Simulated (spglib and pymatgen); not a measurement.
## HfCuGeAs: a form to analyse

A powder of HfCuGeAs is tetragonal.

Simulated powder pattern, Fe Kα, λ = 1.93735 Å (kinematic, ideal powder, no thermal factors, no anomalous dispersion; the 18 strongest lines at most, above 1 %, up to 2θ = 90°):

```json
[
 {"2θ (°)": "23.55", "I/Imax (%)": "6.6"},
 {"2θ (°)": "32.38", "I/Imax (%)": "26"},
 {"2θ (°)": "38.55", "I/Imax (%)": "18"},
 {"2θ (°)": "43.06", "I/Imax (%)": "6.9"},
 {"2θ (°)": "47.31", "I/Imax (%)": "18"},
 {"2θ (°)": "48.17", "I/Imax (%)": "16"},
 {"2θ (°)": "49.66", "I/Imax (%)": "100"},
 {"2θ (°)": "57.84", "I/Imax (%)": "15"},
 {"2θ (°)": "62.53", "I/Imax (%)": "31"},
 {"2θ (°)": "67.79", "I/Imax (%)": "2.0"},
 {"2θ (°)": "69.82", "I/Imax (%)": "9.3"},
 {"2θ (°)": "72.19", "I/Imax (%)": "6.4"},
 {"2θ (°)": "75.92", "I/Imax (%)": "5.6"},
 {"2θ (°)": "81.99", "I/Imax (%)": "8.2"},
 {"2θ (°)": "82.63", "I/Imax (%)": "15"},
 {"2θ (°)": "83.34", "I/Imax (%)": "5.8"}
]
```

Assign Miller indices and find the cell.

Centring P, a = b = 3.733 Å, c = 9.495 Å, α = β = γ = 90.00°. Lines: 23.55° (002), 32.38° (101), 38.55° (102), 43.06° (110), 47.31° (103), 48.17° (004), 49.66° (112), 57.84° (104), 62.53° (200), 67.79° (202), 69.82° (105), 72.19° (211), 75.92° (212), 81.99° (213), 82.63° (204), 83.34° (106). The structure behind the pattern has space group P4/nmm, origin choice 1 (No. 129); the lines alone need not fix it.

Coordinates from mp-1080723 of the Materials Project (computed, not measured). By spglib and pymatgen, symprec 0.01 Å.
